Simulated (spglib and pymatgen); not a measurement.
Film: YAl4Ni, Cmcm (No. 63), a = 4.0482 Å, b = 15.3555 Å, c = 6.5621 Å, α = β = γ = 90.00°.

Substrate: MgO, Fm-3m (No. 225), a = b = c = 4.1940 Å, α = β = γ = 90.00°; face (110).

Task: How well do low-index faces of YAl4Ni match MgO (110)? Give a small common cell within about 3 % in length and 1 % in angle.

Result: Several could match; the one computed here: lattice matching after Zur and McGill, cells up to 250 Å², about 3 % in length and 1 % in angle, strain as put on the film; geometry alone, chemistry at the interface ignored.

```json
[
 {"film face": "(100)", "film meshes": "none", "substrate meshes": "–", "area (Å²)": "–", "side 1 (Å)": "–", "side 2 (Å)": "–", "angle (°)": "–", "strain 1 (%)": "–", "strain 2 (%)": "–"},
 {"film face": "(010)", "film meshes": "9", "substrate meshes": "19", "area (Å²)": "236.3", "side 1 (Å)": "13.91", "side 2 (Å)": "17.04", "angle (°)": "85.7", "strain 1 (%)": "+1.3", "strain 2 (%)": "-2.5"},
 {"film face": "(001)", "film meshes": "7", "substrate meshes": "17", "area (Å²)": "211.4", "side 1 (Å)": "12.58", "side 2 (Å)": "17.04", "angle (°)": "80.6", "strain 1 (%)": "-1.0", "strain 2 (%)": "-1.9"},
 {"film face": "(110)", "film meshes": "none", "substrate meshes": "–", "area (Å²)": "–", "side 1 (Å)": "–", "side 2 (Å)": "–", "angle (°)": "–", "strain 1 (%)": "–", "strain 2 (%)": "–"}
]
```

MgO: The structure is the DFT-relaxed one (GGA, GGA+U or r2SCAN) of Materials Project entry mp-1265.

Coordinates from mp-3602 of the Materials Project (computed, not measured). Worked out with spglib and pymatgen to 0.01 Å.
